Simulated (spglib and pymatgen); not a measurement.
Space group Fm-3m (No. 225); a = b = c = 5.971 Å, α = β = γ = 90.00°

```tsv
atom	site	symmetry	x	y	z
V	8c	-43m	0.2500	0.2500	0.2500
V	4b	m-3m	0.5000	0.5000	0.5000
Os	4a	m-3m	0.0000	0.0000	0.0000
```

**Question.** Expand the sites to the full conventional cell.

**Answer.** 16 atoms, in fractional coordinates:

| atom | x | y | z |
|---|---|---|---|
| V | 0.2500 | 0.2500 | 0.2500 |
| V | 0.2500 | 0.2500 | 0.7500 |
| V | 0.2500 | 0.7500 | 0.2500 |
| V | 0.2500 | 0.7500 | 0.7500 |
| V | 0.7500 | 0.2500 | 0.2500 |
| V | 0.7500 | 0.2500 | 0.7500 |
| V | 0.7500 | 0.7500 | 0.2500 |
| V | 0.7500 | 0.7500 | 0.7500 |
| V | 0.0000 | 0.0000 | 0.5000 |
| V | 0.0000 | 0.5000 | 0.0000 |
| V | 0.5000 | 0.0000 | 0.0000 |
| V | 0.5000 | 0.5000 | 0.5000 |
| Os | 0.0000 | 0.0000 | 0.0000 |
| Os | 0.0000 | 0.5000 | 0.5000 |
| Os | 0.5000 | 0.0000 | 0.5000 |
| Os | 0.5000 | 0.5000 | 0.0000 |

The structure is the DFT-relaxed one (GGA, GGA+U or r2SCAN) of Materials Project entry mp-866121. Worked out with spglib and pymatgen to 0.01 Å.
